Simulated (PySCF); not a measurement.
Gas-phase reaction: 2 SbH3 + 3 N2 + 3 F2 → 2 SbF3 + 3 N2H2

Energies from PySCF, thermal terms from the rigid-rotor harmonic-oscillator model, ideal gas at 1 bar. † marks an energy on the PBE0/def2-TZVP geometry and frequencies. MP2 and CCSD(T) freeze the core. All species are closed-shell singlets. B3LYP is the form with VWN-RPA correlation. Sb: scalar-relativistic def2 core potential, no spin-orbit coupling. MP2 isn't extrapolated to the basis-set limit; its ΔH°(298 K) is -1158.1 kJ in def2-SVP and -1323.0 kJ in def2-TZVPP. CCSD(T) isn't extrapolated to the basis-set limit; its ΔH°(298 K) is -1083.2 kJ in def2-SVP and -1245.6 kJ in def2-TZVPP. The harmonic model lacks anharmonicity and excited electronic states, which grow with temperature; levels with a mode under 35 cm⁻¹ are left out.

ΔH° and ΔS° at 298 K: B3LYP/def2-TZVP† -1322 kJ, -386 J/K; BLYP/def2-TZVP† -1276 kJ, -386 J/K; CCSD(T)/def2-TZVPP† -1246 kJ, -386 J/K; HF/def2-TZVP† -1281 kJ, -386 J/K; M06-2X/def2-TZVP† -1433 kJ, -386 J/K; MP2/def2-SVP† -1158 kJ, -386 J/K.

Task: With the heat capacities included, give log10 K (1 bar) at 600, 800, 1600, 2000, 2500 K from B3LYP/def2-TZVP†, BLYP/def2-TZVP†, CCSD(T)/def2-TZVPP†, HF/def2-TZVP†, M06-2X/def2-TZVP†, MP2/def2-SVP†.

Result: 
| T (K) | B3LYP/def2-TZVP† | BLYP/def2-TZVP† | CCSD(T)/def2-TZVPP† | HF/def2-TZVP† | M06-2X/def2-TZVP† | MP2/def2-SVP† |
|---|---|---|---|---|---|---|
| 600 | 94.8 | 90.7 | 88.1 | 91.2 | 104.4 | 80.5 |
| 800 | 65.9 | 62.9 | 60.9 | 63.2 | 73.1 | 55.2 |
| 1600 | 22.5 | 21.0 | 20.0 | 21.2 | 26.2 | 17.2 |
| 2000 | 13.9 | 12.7 | 11.9 | 12.8 | 16.8 | 9.6 |
| 2500 | 7.0 | 6.0 | 5.4 | 6.1 | 9.3 | 3.6 |
